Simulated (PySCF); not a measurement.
Zn(Cl)(GeH3) (ClGeH3Zn), SMILES [Cl][Zn][GeH3].

Geometry: B3LYP-D3(BJ)/def2-SVP. The structure was generated by enumeration; whether it is a known compound was not checked.

Level of theory: B3LYP-D3(BJ)/def2-SVP run with PySCF.

Frequencies are harmonic and unscaled.

Modes within 1.5 cm⁻¹ of each other (mostly degenerate sets) share a row, with their intensities summed.

```json
[
 {"mode": "1–2", "ν (cm⁻¹)": "78", "IR (km/mol)": "14.9", "Raman (Å⁴/amu)": "0.2", "depolarisation": "0.75", "moving atoms (share of kinetic energy)": "Zn 56 %, Cl 31 %, Ge 9 %"},
 {"mode": "3", "ν (cm⁻¹)": "218", "IR (km/mol)": "2.2", "Raman (Å⁴/amu)": "17.2", "depolarisation": "0.24", "moving atoms (share of kinetic energy)": "Ge 53 %, Cl 29 %, Zn 16 %"},
 {"mode": "4–5", "ν (cm⁻¹)": "422", "IR (km/mol)": "7.8", "Raman (Å⁴/amu)": "1.9", "depolarisation": "0.75", "moving atoms (share of kinetic energy)": "H 93 %"},
 {"mode": "6", "ν (cm⁻¹)": "432", "IR (km/mol)": "59.8", "Raman (Å⁴/amu)": "4.1", "depolarisation": "0.38", "moving atoms (share of kinetic energy)": "Cl 51 %, Zn 47 %"},
 {"mode": "7", "ν (cm⁻¹)": "793", "IR (km/mol)": "242.2", "Raman (Å⁴/amu)": "6.3", "depolarisation": "0.66", "moving atoms (share of kinetic energy)": "H 97 %"},
 {"mode": "8–9", "ν (cm⁻¹)": "887", "IR (km/mol)": "65.4", "Raman (Å⁴/amu)": "65.8", "depolarisation": "0.75", "moving atoms (share of kinetic energy)": "H 99 %"},
 {"mode": "10", "ν (cm⁻¹)": "2108", "IR (km/mol)": "76.1", "Raman (Å⁴/amu)": "323.9", "depolarisation": "0.00", "moving atoms (share of kinetic energy)": "H 100 %"},
 {"mode": "11–12", "ν (cm⁻¹)": "2117", "IR (km/mol)": "231.8", "Raman (Å⁴/amu)": "325.0", "depolarisation": "0.75", "moving atoms (share of kinetic energy)": "H 98 %"}
]
```
